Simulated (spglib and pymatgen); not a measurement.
**Sb3O7F in Cmmm**

Space group Cmmm (No. 65); a = 6.489 Å, b = 10.997 Å, c = 3.835 Å, α = β = γ = 90.00°

| atom | site | symmetry | x | y | z |
|---|---|---|---|---|---|
| Sb | 2a | mmm | 0.0000 | 0.0000 | 0.0000 |
| Sb | 4i | m2m | 0.0000 | 0.3038 | 0.0000 |
| O | 8p | ..m | 0.1908 | 0.1467 | 0.0000 |
| O | 2d | mmm | 0.5000 | 0.5000 | 0.5000 |
| O | 4j | m2m | 0.5000 | 0.1858 | 0.5000 |
| F | 2b | mmm | 0.0000 | 0.5000 | 0.0000 |

Problem. Describe the stacking of atomic layers parallel to (001) and the surface mesh of an ideal cut.

Solution. Surface mesh 6.385 Å × 6.385 Å, angle 118.9°, area 35.68 Å². The stacking repeats (up to a lateral shift) every 3.835 Å. Layers (atoms within 0.1 Å grouped), per mesh:

```
layer  height (Å)     atoms  gap to next (Å)
-----  ----------  --------  ---------------
1            0.00  F O4 Sb3             1.92
2            1.92        O3             1.92
```

Coordinates from mp-753495 of the Materials Project (computed, not measured). (spglib and pymatgen; tolerance 0.01 Å.)
